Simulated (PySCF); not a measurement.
Gas-phase reaction: 2 SnF₂ + S₆ → 2 SnS + 4 SF

Method: PySCF energies (xtb for GFN2) plus ideal-gas RRHO corrections (1 bar). † marks an energy on the PBE0/def2-TZVP geometry and frequencies; other levels use their own. MP2 freezes the core. Open shells (unrestricted): SF (multiplicity 2, electronic degeneracy 4); the rest are closed-shell singlets. GFN2 has no spin-polarisation term. Spin-orbit splitting is ignored; it lowers the true energy and changes the entropy of SF. Sn: scalar-relativistic def2 core potential, no spin-orbit coupling. MP2 isn't extrapolated to the basis-set limit; its ΔH°(298 K) is 1068.2 kJ in def2-SVP and 1215.7 kJ in def2-TZVPP. The harmonic model lacks anharmonicity and excited electronic states, which grow with temperature; levels with a mode under 35 cm⁻¹ are left out.

ΔH° and ΔS° at 298 K: BLYP/def2-TZVP† 1088 kJ, 481 J/K; GFN2-xTB 1246 kJ, 452 J/K; HF/def2-TZVP† 855 kJ, 481 J/K; M06-2X/def2-TZVP† 1222 kJ, 481 J/K; MP2/def2-TZVPP† 1216 kJ, 481 J/K; PBE/def2-SVP 1129 kJ, 470 J/K.

With the heat capacities included, give log10 K (1 bar) at 600, 1000, 1400, 1600, 1800 K from BLYP/def2-TZVP†, GFN2-xTB, HF/def2-TZVP†, M06-2X/def2-TZVP†, MP2/def2-TZVPP†, PBE/def2-SVP.


| T (K) | BLYP/def2-TZVP† | GFN2-xTB | HF/def2-TZVP† | M06-2X/def2-TZVP† | MP2/def2-TZVPP† | PBE/def2-SVP |
|---|---|---|---|---|---|---|
| 600 | -69.8 | -85.1 | -49.6 | -81.5 | -80.9 | -74.0 |
| 1000 | -32.3 | -42.2 | -20.2 | -39.3 | -39.0 | -35.1 |
| 1400 | -16.4 | -23.9 | -7.7 | -21.4 | -21.2 | -18.6 |
| 1600 | -11.5 | -18.2 | -3.9 | -15.8 | -15.6 | -13.4 |
| 1800 | -7.6 | -13.9 | -0.9 | -11.5 | -11.4 | -9.5 |
